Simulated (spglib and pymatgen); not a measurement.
Space group I4/mmm (No. 139); a = 3.924 Å, b = 3.924 Å, c = 12.740 Å, α = 90.00°, β = 90.00°, γ = 90.00°

| atom | site | symmetry | x | y | z |
|---|---|---|---|---|---|
| K | 4e | 4mm | 0.0000 | 0.0000 | 0.3456 |
| Ni | 2a | 4/mmm | 0.0000 | 0.0000 | 0.0000 |
| O | 4e | 4mm | 0.0000 | 0.0000 | 0.1327 |

Task: List all atoms of the conventional cell.

Result: 10 atoms, in fractional coordinates:

```csv
atom,x,y,z
K,0.0000,0.0000,0.3456
K,0.0000,0.0000,0.6544
K,0.5000,0.5000,0.1544
K,0.5000,0.5000,0.8456
Ni,0.0000,0.0000,0.0000
Ni,0.5000,0.5000,0.5000
O,0.0000,0.0000,0.1327
O,0.0000,0.0000,0.8673
O,0.5000,0.5000,0.3673
O,0.5000,0.5000,0.6327
```

Coordinates from mp-19252 of the Materials Project (computed, not measured). Analysis: spglib and pymatgen, 0.01 Å.
